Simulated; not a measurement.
**Hyperfine shifts in LiVP3O9 from spin-polarised DFT**

How far does V shift the 7Li, 31P and 17O resonances of LiVP3O9 at 320 K?

Main program and level: unnamed code; DFT, PBEsol+U, plane-wave PAW, default files (PAW set soft_2), collinear spin, scalar-relativistic.

## (1) The starting structure

The structure is hexagonal, space group P-6c2 (No. 188). The conventional cell has a = 6.497 Å, b = 6.497 Å, c = 9.743 Å, α = 90.00°, β = 90.00°, γ = 120.00°. Nearest to V lie 6 O at 2.16 Å. Nearest to P lie 4 O at 1.50 to 1.60 Å. Nearest to O lie 1 P at 1.50 Å and 1 V at 2.16 Å and 1 Li at 2.50 Å. Nearest to O lie 2 P at 1.60 Å. Nearest to Li lie 6 O at 2.50 Å. Farther neighbours and most contacts between anions are not listed.

The cell is a computed entry of the Materials Project; it need not be the form that is stable at ambient conditions. The atoms were relaxed beforehand at this level of theory at fixed cell, with all moments parallel.

## (2) The ferromagnetic state

With all V moments parallel, the spin density at each nucleus is that of the fully magnetised paramagnet. A Hubbard U holds the open shell closer to the ion than the plain functional does, which changes how much spin reaches the ligands.

input.yaml reads:

```yaml
crystal:
  lattice:
    - [6.4972241085, 0.0, 0.0]
    - [-3.2486120542, 5.626761132, 0.0]
    - [0.0, 0.0, 9.7428830004]
  atoms:
    - { symbol: V, position: [0.3333333333, 0.6666666667, 0.0], spin: 3.0 }
    - { symbol: V, position: [0.3333333333, 0.6666666667, 0.5], spin: 3.0 }
    - { symbol: P, position: [0.4188897994, 0.3630830141, 0.25] }
    - { symbol: P, position: [0.6369169859, 0.5811102006, 0.75] }
    - { symbol: P, position: [0.9441932147, 0.3630830141, 0.75] }
    - { symbol: P, position: [0.9441932147, 0.5811102006, 0.25] }
    - { symbol: P, position: [0.6369169859, 0.0558067853, 0.25] }
    - { symbol: P, position: [0.4188897994, 0.0558067853, 0.75] }
    - { symbol: O, position: [0.3060553245, 0.3709129672, 0.1169815797] }
    - { symbol: O, position: [0.3060553245, 0.3709129672, 0.3830184203] }
    - { symbol: O, position: [0.6290870328, 0.6939446755, 0.8830184203] }
    - { symbol: O, position: [0.6290870328, 0.6939446755, 0.6169815797] }
    - { symbol: O, position: [0.0648576427, 0.3709129672, 0.6169815797] }
    - { symbol: O, position: [0.0648576427, 0.3709129672, 0.8830184203] }
    - { symbol: O, position: [0.0648576427, 0.6939446755, 0.3830184203] }
    - { symbol: O, position: [0.0648576427, 0.6939446755, 0.1169815797] }
    - { symbol: O, position: [0.6290870328, 0.9351423573, 0.1169815797] }
    - { symbol: O, position: [0.6290870328, 0.9351423573, 0.3830184203] }
    - { symbol: O, position: [0.3060553245, 0.9351423573, 0.6169815797] }
    - { symbol: O, position: [0.3060553245, 0.9351423573, 0.8830184203] }
    - { symbol: O, position: [0.8763520676, 0.5685706315, 0.75] }
    - { symbol: O, position: [0.6922185638, 0.5685706315, 0.25] }
    - { symbol: O, position: [0.4314293685, 0.1236479324, 0.25] }
    - { symbol: O, position: [0.4314293685, 0.3077814362, 0.75] }
    - { symbol: O, position: [0.6922185638, 0.1236479324, 0.75] }
    - { symbol: O, position: [0.8763520676, 0.3077814362, 0.25] }
    - { symbol: Li, position: [0.0, 0.0, 0.0] }
    - { symbol: Li, position: [0.0, 0.0, 0.5] }
magnetization:
  spin_polarized: true
kpoints:
  mp_grid: { grid: [4, 4, 3] }
scf:
  lower_state_search: "off"
  occupations: { method: fermi_dirac, width: 0.02 }
hamiltonian:
  xc: pbesol
  hubbard: [{ species: V, l: d, u_eff: 2 }]
output:
  efg:
    contact_densities: true
    quadrupole_moments_barn: { V: -0.052, O: -0.02558, Li: -0.0401 }
  forces: false
  write_density: true
  write_potential: true
  elf: true
  volumetric_format: npy
```

On the command line:

```
dft run input.yaml --threads 4 --pin off --max-ram 16384MiB --backend cpu --events-out ev --progress --plain --runs-dir out
```

Numbers of over 12 decimals in the logs are rounded to 6 here.

What it wrote:

```text
[a pick of lines, long numbers rounded; other set-up, energy and force rows are left out]
Functional definition: PBEsol
Crystal: 28 atoms, lattice volume = 356.184 Å³
Basis set: ecut = 420 eV, 6993 PW (Γ)
Symmetry: 12 space group operations
Magnetic group: BNS 188.215 (UNI 1445), of the structure as read, at distance tolerance 7.1e-5 Å
k-points: 8 of 48 (time reversal used)
Functional: x = pbesol(κ = 0.804, μ = 0.123457), c = pbesol(β = 0.046)
SCF iter   1: F=—  HF=-20748.004467 eV  |F-HF|=—  |Δ(HF+E_count)|=         —  Δρ=1.14e-1 (↑1.14e-1 ↓5.80e-2)  dr2=1.63e2  dr2_m=3.91e0  M=6.370 μB ∫|m|=9.093 μB  β_m=0.30  ethr=3.10e-3  ⟨swp⟩=7.0  Hψ=8486  notcnv=0  defer=101
preconditioner: auto → Kerker (q_TF=auto, 2.412 Å⁻¹)  [metal: Δε(μ)=0.009 eV  Ē_g=14.924 eV  σ=0.020 eV  W_gap=0.11  n_scr=96 (ndim 8)  ℏωp=24.1 eV  f_vac=0.048  D(μ)=14.39/eV (n_scr^D=110)]
SCF iter   2: F=—  HF=-20730.525160 eV  |F-HF|=—  |Δ(HF+E_count)|=    1.75e1  Δρ=4.06e-2 (↑4.06e-2 ↓3.47e-2)  dr2=2.70e1  dr2_m=4.45e-1  M=6.000 μB ∫|m|=6.807 μB  β_m=0.30  ethr=3.10e-3  ⟨swp⟩=3.8  Hψ=3933  notcnv=0  defer=347
preconditioner: auto → Resta (q_TF=auto, 2.412 Å⁻¹)  ε∞=3.4  [insulator: Δε(μ)=1.207 eV  Ē_g=15.409 eV  σ=0.020 eV  W_gap=1.00  n_scr=96 (ndim 8)  ℏωp=24.1 eV  f_vac=0.044  D(μ)=0.00/eV (n_scr^D=0)  ε∞_Penn≈3.4]
SCF iter   3: F=—  HF=-20725.983960 eV  |F-HF|=—  |Δ(HF+E_count)|=    4.54e0  Δρ=2.40e-2 (↑2.40e-2 ↓1.91e-2)  dr2=9.06e0  dr2_m=2.53e-1  M=6.000 μB ∫|m|=6.639 μB  β_m=0.30  ethr=3.10e-3  ⟨swp⟩=3.6  Hψ=3270  notcnv=0  defer=384
SCF iter   4: F=—  HF=-20724.508570 eV  |F-HF|=—  |Δ(HF+E_count)|=    1.48e0  Δρ=1.54e-2 (↑1.54e-2 ↓1.27e-2)  dr2=2.17e0  dr2_m=1.72e-1  M=6.000 μB ∫|m|=6.454 μB  β_m=0.30  ethr=3.10e-3  ⟨swp⟩=3.8  Hψ=2958  notcnv=0  defer=387
SCF iter   5: F=—  HF=-20724.517463 eV  |F-HF|=—  |Δ(HF+E_count)|=   8.89e-3  Δρ=1.15e-2 (↑1.15e-2 ↓8.13e-3)  dr2=1.04e0  dr2_m=1.13e-1  M=6.000 μB ∫|m|=6.373 μB  β_m=0.65  ethr=1.28e-3  ⟨swp⟩=3.3  Hψ=2051  notcnv=0  defer=385
SCF iter   6: F=—  HF=-20724.749323 eV  |F-HF|=—  |Δ(HF+E_count)|=   2.32e-1  Δρ=3.47e-3 (↑3.36e-3 ↓3.47e-3)  dr2=1.30e-1  dr2_m=9.90e-4  M=6.000 μB ∫|m|=6.272 μB  β_m=0.61  ethr=6.11e-4  ⟨swp⟩=4.6  Hψ=3322  notcnv=0  defer=383
SCF iter   7: F=—  HF=-20724.737587 eV  |F-HF|=—  |Δ(HF+E_count)|=   1.17e-2  Δρ=7.97e-4 (↑7.97e-4 ↓7.13e-4)  dr2=1.29e-2  dr2_m=1.56e-4  M=6.000 μB ∫|m|=6.246 μB  β_m=0.79  ethr=7.65e-5  ⟨swp⟩=5.3  Hψ=3427  notcnv=0  defer=377
SCF iter   8: F=—  HF=-20724.749681 eV  |F-HF|=—  |Δ(HF+E_count)|=   1.21e-2  Δρ=4.64e-4 (↑4.48e-4 ↓4.64e-4)  dr2=2.96e-3  dr2_m=6.27e-6  M=6.000 μB ∫|m|=6.243 μB  β_m=0.80  ethr=7.61e-6  ⟨swp⟩=3.4  Hψ=2706  notcnv=0  defer=377
SCF iter   9: F=—  HF=-20724.752072 eV  |F-HF|=—  |Δ(HF+E_count)|=   2.39e-3  Δρ=2.65e-4 (↑2.65e-4 ↓2.45e-4)  dr2=7.92e-4  dr2_m=7.05e-6  M=6.000 μB ∫|m|=6.242 μB  β_m=0.76  ethr=1.74e-6  ⟨swp⟩=2.8  Hψ=2919  notcnv=0  defer=377
SCF iter  10: F=—  HF=-20724.752691 eV  |F-HF|=—  |Δ(HF+E_count)|=   6.19e-4  Δρ=5.19e-5 (↑5.19e-5 ↓4.61e-5)  dr2=4.57e-5  dr2_m=2.72e-7  M=6.000 μB ∫|m|=6.241 μB  β_m=0.88  ethr=4.66e-7  ⟨swp⟩=2.6  Hψ=2506  notcnv=0  defer=377
SCF iter  11: F=—  HF=-20724.752814 eV  |F-HF|=—  |Δ(HF+E_count)|=   1.23e-4  Δρ=1.63e-5 (↑1.60e-5 ↓1.63e-5)  dr2=4.00e-6  dr2_m=3.21e-8  M=6.000 μB ∫|m|=6.241 μB  β_m=0.89  ethr=2.69e-8  ⟨swp⟩=2.8  Hψ=3009  notcnv=0  defer=377
SCF iter  12: F=—  HF=-20724.752824 eV  |F-HF|=—  |Δ(HF+E_count)|=   1.06e-5  Δρ=1.21e-5 (↑1.21e-5 ↓5.65e-6)  dr2=8.86e-7  dr2_m=5.80e-8  M=6.000 μB ∫|m|=6.241 μB  β_m=0.83  ethr=2.35e-9  ⟨swp⟩=2.8  Hψ=2929  notcnv=0  defer=377
SCF iter  13: F=-20724.752825 eV  HF=-20724.752825 eV  |F-HF|=5.46e-8  |Δ(HF+E_count)|=   4.28e-7  Δρ=2.02e-6 (↑2.02e-6 ↓1.20e-6)  dr2=2.42e-8  dr2_m=2.08e-9  M=6.000 μB ∫|m|=6.241 μB  ethr=5.88e-11  ⟨swp⟩=15.8  Hψ=12077  notcnv=0
SCF 1 converged in 13 iterations: F = -20724.752825 eV  dr2 = 2.42e-8
SCF converged after 13 iterations
Magnetization: 6.0000 μB (88.0000 up, 82.0000 down)
Absolute magnetization: 6.2436 μB (∫|ρ↑−ρ↓|, with the PAW one-centre terms)
Per-site moments (μB) at R_I (Å): [(2.283381, 0.892594), (2.283381, 0.892594), (0.00221198, 0.619699), (0.00221198, 0.619699), (0.00221198, 0.619699), (0.00221198, 0.619699), (0.00221198, 0.619699), (0.00221198, 0.619699), (-0.00179748, 0.619699), (-0.00179748, 0.619699), (-0.00179748, 0.619699), (-0.00179748, 0.619699), (-0.00179748, 0.619699), (-0.00179748, 0.619699), (-0.00179748, 0.619699), (-0.00179748, 0.619699 [...]
Free energy (F): -20724.752825 eV
Fermi energy:    7.205200 eV
--- PAW observables at the nuclei: V_zz in 10²¹ V/m², potentials from the cell's mean, atoms counted from 1 ---
  atom   1  V  V_zz =    +0.270973   η = 0.0000   by run symmetry: allowed   C_q = -0.3407 MHz
            electrostatic potential = -2687.751807 V   contact ρ = 65823.478741 e/Å³   contact ρ_s (e/Å³): all electrons -2.773105, valence +1.680798
  atom   2  V  V_zz =    +0.270973   η = 0.0000   by run symmetry: allowed   C_q = -0.3407 MHz
            electrostatic potential = -2687.751807 V   contact ρ = 65823.478741 e/Å³   contact ρ_s (e/Å³): all electrons -2.773105, valence +1.680798
  atom   3  P  V_zz =    -7.155200   η = 0.9603   by run symmetry: allowed
[...]
electrostatic potential = -619.206103 V   contact ρ = 2143.006717 e/Å³   contact ρ_s (e/Å³): all electrons -0.121343, valence -0.119896
  atom  11  O  V_zz =    +8.513404   η = 0.5746   by run symmetry: allowed   C_q = -5.2657 MHz
            electrostatic potential = -619.206103 V   contact ρ = 2143.006717 e/Å³   contact ρ_s (e/Å³): all electrons -0.121343, valence -0.119896
  atom  12  O  V_zz =    +8.513404   η = 0.5746   by run symmetry: allowed   C_q = -5.2657 MHz
            electrostatic potential = -619.206103 V   contact ρ = 2143.006717 e/Å³   contact ρ_s (e/Å³): all electrons -0.121343, valence -0.119896
  atom  13  O  V_zz =    +8.513404   η = 0.5746   by run symmetry: allowed   C_q = -5.2657 MHz
            electrostatic potential = -619.206103 V   contact ρ = 2143.006717 e/Å³   contact ρ_s (e/Å³): all electrons -0.121343, valence -0.119896
  atom  14  O  V_zz =    +8.513404   η = 0.5746   by run symmetry: allowed   C_q = -5.2657 MHz
            electrostatic potential = -619.206103 V   contact ρ = 2143.006717 e/Å³   contact ρ_s (e/Å³): all electrons -0.121343, valence -0.119896
  atom  15  O  V_zz =    +8.513404   η = 0.5746   by run symmetry: allowed   C_q = -5.2657 MHz
            electrostatic potential = -619.206103 V   contact ρ = 2143.006717 e/Å³   contact ρ_s (e/Å³): all electrons -0.121343, valence -0.119896
  atom  16  O  V_zz =    +8.513404   η = 0.5746   by run symmetry: allowed   C_q = -5.2657 MHz
            electrostatic potential = -619.206103 V   contact ρ = 2143.006717 e/Å³   contact ρ_s (e/Å³): all electrons -0.121343, valence -0.119896
  atom  17  O  V_zz =    +8.513404   η = 0.5746   by run symmetry: allowed   C_q = -5.2657 MHz
            electrostatic potential = -619.206103 V   contact ρ = 2143.006717 e/Å³   contact ρ_s (e/Å³): all electrons -0.121343, valence -0.119896
  atom  18  O  V_zz =    +8.513404   η = 0.5746   by run symmetry: allowed   C_q = -5.2657 MHz
            electrostatic potential = -619.206103 V   contact ρ = 2143.006717 e/Å³   contact ρ_s (e/Å³): all electrons -0.121343, valence -0.119896
  atom  19  O  V_zz =    +8.513404   η = 0.5746   by run symmetry: allowed   C_q = -5.2657 MHz
            electrostatic potential = -619.206103 V   contact ρ = 2143.006717 e/Å³   contact ρ_s (e/Å³): all electrons -0.121343, valence -0.119896
  atom  20  O  V_zz =    +8.513404   η = 0.5746   by run symmetry: allowed   C_q = -5.2657 MHz
            electrostatic potential = -619.206103 V   contact ρ = 2143.006717 e/Å³   contact ρ_s (e/Å³): all electrons -0.121343, valence -0.119896
  atom  21  O  V_zz =   +13.731276   η = 0.4386   by run symmetry: allowed   C_q = -8.4931 MHz
            electrostatic potential = -617.575187 V   contact ρ = 2141.104293 e/Å³   contact ρ_s (e/Å³): all electrons -0.003645, valence -0.002998
  atom  22  O  V_zz =   +13.731276   η = 0.4386   by run symmetry: allowed   C_q = -8.4931 MHz
            electrostatic potential = -617.575187 V   contact ρ = 2141.104293 e/Å³   contact ρ_s (e/Å³): all electrons -0.003645, valence -0.002998
  atom  23  O  V_zz =   +13.731276   η = 0.4386   by run symmetry: allowed   C_q = -8.4931 MHz
            electrostatic potential = -617.575187 V   contact ρ = 2141.104293 e/Å³   contact ρ_s (e/Å³): all electrons -0.003645, valence -0.002998
  atom  24  O  V_zz =   +13.731276   η = 0.4386   by run symmetry: allowed   C_q = -8.4931 MHz
            electrostatic potential = -617.575187 V   contact ρ = 2141.104293 e/Å³   contact ρ_s (e/Å³): all electrons -0.003645, valence -0.002998
  atom  25  O  V_zz =   +13.731276   η = 0.4386   by run symmetry: allowed   C_q = -8.4931 MHz
            electrostatic potential = -617.575187 V   contact ρ = 2141.104293 e/Å³   contact ρ_s (e/Å³): all electrons -0.003645, valence -0.002998
  atom  26  O  V_zz =   +13.731276   η = 0.4386   by run symmetry: allowed   C_q = -8.4931 MHz
            electrostatic potential = -617.575187 V   contact ρ = 2141.104293 e/Å³   contact ρ_s (e/Å³): all electrons -0.003645, valence -0.002998
  atom  27  Li V_zz =    +0.093659   η = 0.0000   by run symmetry: allowed   C_q = -0.0908 MHz
            electrostatic potential = -165.570187 V   contact ρ = 92.654961 e/Å³   contact ρ_s (e/Å³): all electrons +0.009628, valence +0.009201
  atom  28  Li V_zz =    +0.093659   η = 0.0000   by run symmetry: allowed   C_q = -0.0908 MHz
            electrostatic potential = -165.570187 V   contact ρ = 92.654961 e/Å³   contact ρ_s (e/Å³): all electrons +0.009628, valence +0.009201
--- Band table (eV; the first three rows and the last of 16) ---
  k-point 0 ↑: bands = ["-57.6297", "-57.6297", "-40.2690", "-40.2690", "-31.6462", "-31.6462", "-31.6461", "-31.6461", "-31.6366", "-31.6360", "-18.6746", "-18.6516", "-17.0096", "-17.0096", "-17.0046", "-17.0046", "-15.2920", "-15.2920", "-15.2565", "-15.2565", "-14.9230", "-14.7730", "-14.5244", "-14.2886", "-14.2868", "-14.2868", "-14.2424", "-14.2424", "-7.0519", "-7.0519", "-6.9764", "-6.9764", "-5.3573", "-5.3 [...]
  k-point 1 ↑: bands = ["-57.6297", "-57.6297", "-40.2690", "-40.2690", "-31.6462", "-31.6462", "-31.6461", "-31.6461", "-31.6364", "-31.6361", "-18.6689", "-18.6574", "-17.0084", "-17.0084", "-17.0059", "-17.0059", "-15.2834", "-15.2834", "-15.2657", "-15.2657", "-14.8974", "-14.8285", "-14.4477", "-14.3359", "-14.2754", "-14.2754", "-14.2532", "-14.2532", "-7.0333", "-7.0333", "-6.9955", "-6.9955", "-5.3491", "-5.3 [...]
  k-point 2 ↑: bands = ["-57.6297", "-57.6297", "-40.2690", "-40.2690", "-31.6462", "-31.6462", "-31.6461", "-31.6461", "-31.6366", "-31.6360", "-18.6443", "-18.6270", "-17.0832", "-17.0620", "-17.0312", "-17.0244", "-15.2934", "-15.2471", "-15.2217", "-15.2163", "-14.8690", "-14.7911", "-14.5014", "-14.3045", "-14.3020", "-14.2721", "-14.2494", "-14.2434", "-7.1082", "-7.0629", "-7.0511", "-7.0022", "-5.3057", "-5.2 [...]
  k-point 7 ↓: bands = ["-55.0194", "-55.0194", "-40.2672", "-40.2672", "-29.0798", "-29.0798", "-29.0797", "-29.0797", "-29.0264", "-29.0260", "-18.6050", "-18.5997", "-17.1195", "-17.1030", "-17.0698", "-17.0615", "-15.2602", "-15.2190", "-15.1720", "-15.1600", "-14.8215", "-14.8104", "-14.3955", "-14.2998", "-14.2914", "-14.2813", "-14.2670", "-14.2519", "-7.1349", "-7.0917", "-7.0886", "-7.0292", "-5.2511", "-5.2 [...]
Occupation matrices written to <dir>
```

The job ended after 37 s (4 threads of Arm Neoverse V1, shared host; peak memory 1.4 GiB).

The cell holds 6.00 μB on 2 V, so S = 1.50. The contact field is B = (2μ₀/3) μB ρ_s, 7.769 T for 1 e/Å³, and A_iso = γB/(2πS) sums over all ions. The valence part leaves out the polarisation of the shells that the files keep in the core (H has none; for Li and Na most or all inner electrons count as valence):

| site | atom | atoms in cell | links to V | field (T) | valence part (T) | A_iso (MHz) |
| --- | --- | --- | --- | --- | --- | --- |
| Li | 27 | 2 | 3 V through links of 107° (6) | 0.0748 | 0.0715 | 0.825 |
| P | 3 | 6 | 2 V through links of 131° (2) | 1.60 | 1.57 | 18.4 |
| O(1) | 9 | 12 | bonded to 1 V at 2.16 Å | -0.943 | -0.932 | 3.63 |
| O(2) | 21 | 6 | no V within 3.2 Å | -0.0283 | -0.0233 | 0.109 |

Spin density in the ac plane at fractional y = 0.363, with atoms of P and O within 0.2 Å of it.

Values in units of 1e-2 e/Å³, 13 rows by 16 columns, each cell a mean:
```
 0.1 -0.3  0.0  0.4  0.5  0.3  0.1  0.0  0.0  0.0  0.0  0.0  0.0  0.0  0.0  0.1
 1.0  0.7  0.2  0.0  0.1  0.1  0.1  0.0  0.0  0.0  0.0  0.0  0.0  0.1  0.3  0.6
 0.3  0.6  0.3  0.0  0.0  0.0  0.0  0.0  0.0  0.0  0.0  0.0  0.0  0.1  0.3  0.3
 0.4  0.5  0.2  0.0  0.0  0.0  0.0  0.1  0.1  0.0  0.0  0.0  0.0  0.1  0.2  0.2
 0.7  1.1  0.4  0.0  0.0  0.1  0.0  0.0  0.0  0.0  0.0  0.0  0.0  0.1  0.4  0.6
 0.4 -0.6 -0.2  0.3  0.4  0.3  0.1  0.0  0.0  0.0  0.0  0.0  0.0  0.0  0.1  0.2
 0.2  0.4  0.6  0.5  0.3  0.1  0.0  0.0  0.0  0.0  0.0  0.0  0.0  0.0  0.0  0.0
 0.2  0.3  0.2 -0.2 -0.5  0.5  0.6  0.2  0.1  0.0  0.0  0.0  0.0  0.0  0.0  0.1
 0.0  0.0  0.0  0.2  1.1  0.5  0.5  0.5  0.2  0.1  0.0  0.0  0.0  0.0  0.0  0.0
 0.0  0.0  0.0  0.1  0.4  0.5  0.1  0.1  0.1  0.0  0.0  0.0  0.0  0.1  0.1  0.1
 0.0  0.0  0.0  0.2  0.8  0.4  0.4  0.5  0.2  0.1  0.0  0.0  0.0  0.0  0.0  0.0
 0.1  0.2  0.1 -0.1  0.0  0.7  0.7  0.3  0.1  0.0  0.0  0.0  0.0  0.0  0.0  0.0
 0.2  0.4  0.6  0.4  0.0  0.0  0.0  0.0  0.0  0.0  0.0  0.0  0.0  0.0  0.0  0.1
```
Columns run along a (6.5 Å), rows up along c (9.7 Å). Atoms in or near the plane, at fractional coordinates: P at (0.42, 0.25), P at (0.94, 0.75), O at (0.31, 0.12), O at (0.31, 0.38), O at (0.06, 0.62), O at (0.06, 0.88).

(Continued in part 2 of 2.)

[Logs are printed without paths, hosts, clocks, repeated set-up lines and the standing remarks that a program may print on its own settings, such as how far it seeks lower states.]

[Hosts, paths, dates, database ids (printed as entryN), source tags and the programs' standing remarks are cut or masked in the printed files.]
